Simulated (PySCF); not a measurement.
Gas-phase reaction: H₃SiOCH₃ + 3 ethylsilane + 3 C ⇌ C₂H₅OH + 4 (CH₃)₂Si

Method: PySCF energies plus ideal-gas RRHO corrections (1 bar). S°(298 K) at PBE0/def2-TZVP differs from the NASA 1993 table for C₂H₅OH (-11 J/mol/K); whether the harmonic model or the table's entry is off was not settled. † marks an energy on the PBE0/def2-TZVP geometry and frequencies; other levels use their own. CCSD(T) freezes the core. Open shells (unrestricted): C (multiplicity 3, electronic degeneracy 9); the rest are closed-shell singlets. Spin-orbit splitting is ignored; it lowers the true energy and changes the entropy of C. No R ln 2 is added for the mirror-image form of C₂H₅OH, (CH₃)₂Si. (CH₃)₂Si: computed as isolated molecules; such fragments, hydroxides, amides, oligomers or adducts are transient or little studied in the gas. CCSD(T) isn't extrapolated to the basis-set limit; its ΔH°(298 K) is -1341.7 kJ in def2-SVP and -1378.6 kJ in def2-TZVPP. The harmonic model lacks anharmonicity and excited electronic states, which grow with temperature; levels with a mode under 35 cm⁻¹ are left out. Internal rotation in H₃SiOCH₃, ethylsilane, C₂H₅OH, (CH₃)₂Si is treated as a harmonic vibration of one conformer, which makes the entropy rough.

| level | ΔE electronic, kJ | ΔH°(298 K), kJ | ΔS°(298 K), J/K | ΔG°(1200 K), kJ |
|---|---|---|---|---|
| CCSD(T)/def2-TZVPP† | -1447 | -1379 | -210 | -1118 |
| PBE/def2-SVP | -1663 | -1598 | -206 | -1342 |
| PBE/def2-TZVP† | -1654 | -1585 | -210 | -1325 |
| r2SCAN/def2-TZVP† | -1495 | -1426 | -210 | -1166 |
| LDA/def2-TZVP† | -1875 | -1806 | -210 | -1546 |
ΔH° is lowest at LDA/def2-TZVP† and highest at CCSD(T)/def2-TZVPP†. No reference value is set beside these.
